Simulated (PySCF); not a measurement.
Gas-phase reaction: Ag₂ + F₂ ⇌ 2 AgF

Energies from PySCF, thermal terms from the rigid-rotor harmonic-oscillator model, ideal gas at 1 bar. † marks an energy on the PBE0/def2-TZVP geometry and frequencies; other levels use their own. MP2 and CCSD(T) freeze the core. All species are closed-shell singlets. Ag: scalar-relativistic def2 core potential, no spin-orbit coupling. MP2 isn't extrapolated to the basis-set limit; its ΔH°(298 K) is -321.6 kJ in def2-SVP and -341.0 kJ in def2-TZVPP. CCSD(T) isn't extrapolated to the basis-set limit; its ΔH°(298 K) is -305.5 kJ in def2-SVP and -333.5 kJ in def2-TZVPP. The harmonic model lacks anharmonicity and excited electronic states, which grow with temperature; levels with a mode under 35 cm⁻¹ are left out. Warning, large T1 diagnostic: AgF (CCSD(T)/def2-SVP†, CCSD(T)/def2-TZVPP†).

```json
[
 {"level": "CCSD(T)/def2-SVP†", "ΔE electronic, kJ": "-303", "ΔH°(298 K), kJ": "-306", "ΔS°(298 K), J/K": "12", "ΔG°(800 K), kJ": "-315"},
 {"level": "CCSD(T)/def2-TZVPP†", "ΔE electronic, kJ": "-331", "ΔH°(298 K), kJ": "-334", "ΔS°(298 K), J/K": "12", "ΔG°(800 K), kJ": "-343"},
 {"level": "HF/def2-TZVP†", "ΔE electronic, kJ": "-420", "ΔH°(298 K), kJ": "-422", "ΔS°(298 K), J/K": "12", "ΔG°(800 K), kJ": "-432"},
 {"level": "MP2/def2-SVP†", "ΔE electronic, kJ": "-319", "ΔH°(298 K), kJ": "-322", "ΔS°(298 K), J/K": "12", "ΔG°(800 K), kJ": "-331"},
 {"level": "MP2/def2-TZVPP†", "ΔE electronic, kJ": "-339", "ΔH°(298 K), kJ": "-341", "ΔS°(298 K), J/K": "12", "ΔG°(800 K), kJ": "-351"},
 {"level": "PBE/def2-SVP", "ΔE electronic, kJ": "-284", "ΔH°(298 K), kJ": "-285", "ΔS°(298 K), J/K": "11", "ΔG°(800 K), kJ": "-294"},
 {"level": "PBE/def2-TZVP†", "ΔE electronic, kJ": "-292", "ΔH°(298 K), kJ": "-294", "ΔS°(298 K), J/K": "12", "ΔG°(800 K), kJ": "-304"},
 {"level": "PBE0/def2-SVP†", "ΔE electronic, kJ": "-307", "ΔH°(298 K), kJ": "-309", "ΔS°(298 K), J/K": "12", "ΔG°(800 K), kJ": "-319"},
 {"level": "ωB97M-V/def2-TZVP†", "ΔE electronic, kJ": "-355", "ΔH°(298 K), kJ": "-357", "ΔS°(298 K), J/K": "12", "ΔG°(800 K), kJ": "-367"}
]
```
ΔH° is lowest at HF/def2-TZVP† and highest at PBE/def2-SVP. No reference value is set beside these.
